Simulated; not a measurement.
Variants of one calculation on Mg₃ZnO₄ (Pm-3m, 8 atoms in the cell)

```yaml
crystal:
  lattice:
    - [4.29677, 0.00000, 0.00000]
    - [0.00000, 4.29677, 0.00000]
    - [0.00000, 0.00000, 4.29677]
  atoms:
    - { symbol: Mg, position: [0.00000, 0.50000, 0.50000] }
    - { symbol: Mg, position: [0.50000, 0.00000, 0.50000] }
    - { symbol: Mg, position: [0.50000, 0.50000, 0.00000] }
    - { symbol: Zn, position: [0.00000, 0.00000, 0.00000] }
    - { symbol: O, position: [0.50000, 0.00000, 0.00000] }
    - { symbol: O, position: [0.00000, 0.50000, 0.00000] }
    - { symbol: O, position: [0.00000, 0.00000, 0.50000] }
    - { symbol: O, position: [0.50000, 0.50000, 0.50000] }
```

Base run A: HSE06, default PAW files made with PBE, self-consistent single point.

Its settings: basis.ecutwfc = 420 eV; kpoints.mp_grid.grid = 4 4 4; hamiltonian.xc = hse06; hamiltonian.pseudopotentials = {kind: paw} (the program's default PAW files); scf.occupations.method = fermi_dirac; scf.occupations.width = 0.02 eV.

The starting cell comes from a database of computed structures (which also holds hypothetical and non-ambient phases and stackings), without a prior relaxation at this level. Its lattice was rescaled by a random factor within 2.5 % of one. In the base run, with a pressure of about -8 GPa the cell is away from its equilibrium volume at this level. The program's pressure includes its estimate of the finite-basis (Pulay) stress.

ΔF is the free energy per atom less that of run A. A dash stands where there is no value to compare (another energy zero or no entropy term, no result, no spin, no clean gap, or a mesh too coarse for one). Total energies depend on the potentials, the functional and any Hubbard or dispersion term, so they are compared only between runs that share all of them.

| run | change | ΔF (meV/atom) | pressure (GPa) | gap on the mesh (eV) | k-points |
|---|---|---|---|---|---|
| A | base | 0.00 | -8.13 | 3.863 | 10 |
| B | hamiltonian.xc: hse06 → pbesol [PBEsol] | – | -7.14 | 1.971 | 10 |
| C | hamiltonian.xc: hse06 → pbe0 [PBE0] | – | -8.10 | 4.579 | 10 |
| D | kpoints.mp_grid.grid: 4 4 4 → 3 3 3; kpoints.mp_grid.shift: default → 0.5 0.5 0.5 | 0.01 | -8.12 | – | 4 |
| E | scf.convergence.dr2_threshold: default (1e-07 eV) → 0.001 eV | 0.00 | -8.12 | 3.863 | 10 |
| F | scf.mixing.algorithm: default (the program chose MSR1) → broyden; scf.mixing.beta: default → 0.5 | 0.00 | -8.13 | 3.863 | 10 |
| G | scf.mixing.preconditioner: default (the program chose none) → kerker | 0.00 | -8.13 | 3.863 | 10 |
| H | scf.mixing.algorithm: default (the program chose MSR1) → msr1 | 0.00 | -8.13 | 3.863 | 10 |

Run C against A: The pressure hardly changes (-8.13 to -8.10 GPa) and the gap on the mesh goes from 3.863 to 4.579 eV.

Run B against A: The pressure goes from -8.13 to -7.14 GPa and the gap on the mesh goes from 3.863 to 1.971 eV.

Keys are those of the program.
